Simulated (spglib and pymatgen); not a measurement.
# ScAl2: a form to analyse

```yaml
crystal:
  lattice:
    - [0.00000, 3.77766, 3.77766]
    - [3.77766, 0.00000, 3.77766]
    - [3.77766, 3.77766, 0.00000]
  atoms:
    - { symbol: Sc, position: [0.00000, 0.00000, 0.00000] }
    - { symbol: Sc, position: [0.25000, 0.25000, 0.25000] }
    - { symbol: Al, position: [0.62500, 0.62500, 0.62500] }
    - { symbol: Al, position: [0.12500, 0.62500, 0.62500] }
    - { symbol: Al, position: [0.62500, 0.62500, 0.12500] }
    - { symbol: Al, position: [0.62500, 0.12500, 0.62500] }
```

Task: Write the same structure as an XYZ file.

Result: 
```xyz
6
Lattice="0.0000 3.7777 3.7777 3.7777 0.0000 3.7777 3.7777 3.7777 0.0000" Properties=species:S:1:pos:R:3 pbc="T T T"
Sc     0.0000     0.0000     0.0000
Sc     1.8888     1.8888     1.8888
Al     4.7221     4.7221     4.7221
Al     4.7221     2.8332     2.8332
Al     2.8332     2.8332     4.7221
Al     2.8332     4.7221     2.8332
```

The structure is the DFT-relaxed one (GGA, GGA+U or r2SCAN) of Materials Project entry mp-813. Worked out with spglib and pymatgen to 0.01 Å.
